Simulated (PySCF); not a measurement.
Gas-phase reaction: SnF3 + 2 I2 = SnI4 + 3 F

Energies from PySCF, thermal terms from the rigid-rotor harmonic-oscillator model, ideal gas at 1 bar. † marks an energy on the PBE0/def2-TZVP geometry and frequencies. CCSD(T) freezes the core. Open shells (unrestricted): SnF3 (multiplicity 2), F (multiplicity 2, electronic degeneracy 6); the rest are closed-shell singlets. Spin-orbit splitting is ignored; it lowers the true energy and changes the entropy of F. B3LYP is the form with VWN-RPA correlation. I, Sn: scalar-relativistic def2 core potential, no spin-orbit coupling. SnF3: computed as isolated molecules; such fragments, hydroxides, amides, oligomers or adducts are transient or little studied in the gas. CCSD(T) isn't extrapolated to the basis-set limit. The harmonic model lacks anharmonicity and excited electronic states, which grow with temperature; levels with a mode under 35 cm⁻¹ are left out. Soft modes under 120 cm⁻¹ make the harmonic entropy rough for SnI4.

ΔH° and ΔS° at 298 K: B3LYP/def2-TZVP† 717 kJ, 93 J/K; BLYP/def2-TZVP† 791 kJ, 93 J/K; CCSD(T)/def2-SVP† 556 kJ, 93 J/K.

**Question.** With the heat capacities included, give log10 K (1 bar) at 600, 800, 1400, 1800, 2500 K from B3LYP/def2-TZVP†, BLYP/def2-TZVP†, CCSD(T)/def2-SVP†.

**Answer.** 
```json
[
 {"T (K)": "600", "B3LYP/def2-TZVP†": "-57.3", "BLYP/def2-TZVP†": "-63.8", "CCSD(T)/def2-SVP†": "-43.3"},
 {"T (K)": "800", "B3LYP/def2-TZVP†": "-41.6", "BLYP/def2-TZVP†": "-46.4", "CCSD(T)/def2-SVP†": "-31.1"},
 {"T (K)": "1400", "B3LYP/def2-TZVP†": "-21.1", "BLYP/def2-TZVP†": "-23.9", "CCSD(T)/def2-SVP†": "-15.1"},
 {"T (K)": "1800", "B3LYP/def2-TZVP†": "-15.0", "BLYP/def2-TZVP†": "-17.2", "CCSD(T)/def2-SVP†": "-10.4"},
 {"T (K)": "2500", "B3LYP/def2-TZVP†": "-9.0", "BLYP/def2-TZVP†": "-10.5", "CCSD(T)/def2-SVP†": "-5.6"}
]
```
